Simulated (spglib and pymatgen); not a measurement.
An unreduced description of a crystal follows.

```yaml
crystal:
  lattice:
    - [5.37099, 0.00000, 0.00000]
    - [-0.15675, 0.00000, -7.66801]
    - [-10.58523, 5.50278, 7.66801]
  atoms:
    - { symbol: Ca, position: [0.76141, 0.48733, 0.51020] }
    - { symbol: Ca, position: [0.98119, 0.08321, 0.60908] }
    - { symbol: Ca, position: [0.28343, 0.98433, 0.01020] }
    - { symbol: Ca, position: [0.45917, 0.58621, 0.10908] }
    - { symbol: Fe, position: [0.37130, 0.78527, 0.55964] }
    - { symbol: Fe, position: [0.87130, 0.78527, 0.05964] }
    - { symbol: Fe, position: [0.87130, 0.28527, 0.05964] }
    - { symbol: Fe, position: [0.37130, 0.28527, 0.55964] }
    - { symbol: O, position: [0.41593, 0.01476, 0.54437] }
    - { symbol: O, position: [0.97701, 0.04530, 0.07491] }
    - { symbol: O, position: [0.98337, 0.44300, 0.25899] }
    - { symbol: O, position: [0.68597, 0.04430, 0.36029] }
    - { symbol: O, position: [0.32667, 0.55578, 0.57491] }
    - { symbol: O, position: [0.09236, 0.95572, 0.77062] }
    - { symbol: O, position: [0.75923, 0.12754, 0.86029] }
    - { symbol: O, position: [0.99416, 0.03678, 0.27062] }
    - { symbol: O, position: [0.76559, 0.52524, 0.04437] }
    - { symbol: O, position: [0.05663, 0.52624, 0.75899] }
    - { symbol: O, position: [0.65024, 0.61482, 0.34866] }
    - { symbol: O, position: [0.74844, 0.53376, 0.84866] }
```

Question: What is the symmetry of this crystal? Give space group, standard cell and sites.

Answer: Monoclinic, point group 2/m, Pearson symbol mP20; the primitive cell holds 20 atoms. Sites, in one of the equivalent choices of origin:

Space group P2₁/c (No. 14); a = 5.371 Å, b = 5.503 Å, c = 9.273 Å, α = 90.00°, β = 124.22°, γ = 90.00°

```
atom  site  symmetry       x       y       z
----  ----  --------  ------  ------  ------
Ca      4e         1  0.2375  0.5494  0.2485
Fe      2d        -1  0.5000  0.0000  0.5000
Fe      2a        -1  0.0000  0.0000  0.0000
O       4e         1  0.6696  0.4847  0.2448
O       4e         1  0.2450  0.3006  0.4584
O       4e         1  0.8396  0.2890  0.0405
```

The structure is the DFT-relaxed one (GGA, GGA+U or r2SCAN) of Materials Project entry mp-1272846. Analysis: spglib and pymatgen, 0.01 Å.
